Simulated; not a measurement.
C3H8O, SMILES `CC(C)O` (C–C–O–H torsion 178°) (charge 0, multiplicity 1).

Cartesian coordinates (Å):
```xyz
12

C     -1.3368     0.3313     0.1745
C      0.1037     0.3256    -0.3011
C      0.8058    -0.9962    -0.0210
O      0.7566     1.4084     0.3718
H     -1.7984     1.2990    -0.0232
H     -1.3787     0.1441     1.2493
H     -1.9134    -0.4410    -0.3369
H      0.1198     0.5144    -1.3836
H      0.8030    -1.2056     1.0505
H      0.3080    -1.8193    -0.5380
H      1.8438    -0.9695    -0.3630
H      1.6866     1.4087     0.1208
```
Charge 0, spin multiplicity 1.

Frozen-core energies in 6-31g from the program at a geometry from B3LYP-D3(BJ)/def2-TZVP; the HF reference has <S^2> = 0.00 and the T1 diagnostic is 0.007.

```csv
level,energy (Ha)
HF,-193.03618
MP2,-193.43418
CCSD,-193.47679
```

**Question.** Estimate the energies of CCSD(T), CCSDT and CCSDT(Q), and give each level's difference from CCSDT(Q).

**Answer.** 
```tsv
level	energy (Ha)	difference from CCSDT(Q) (mHa)
MP2	-193.43418	53.01
CCSD	-193.47679	10.40
CCSD(T)	-193.48569	1.50
CCSDT	-193.48633	0.86
CCSDT(Q)	-193.48719	0.00
```
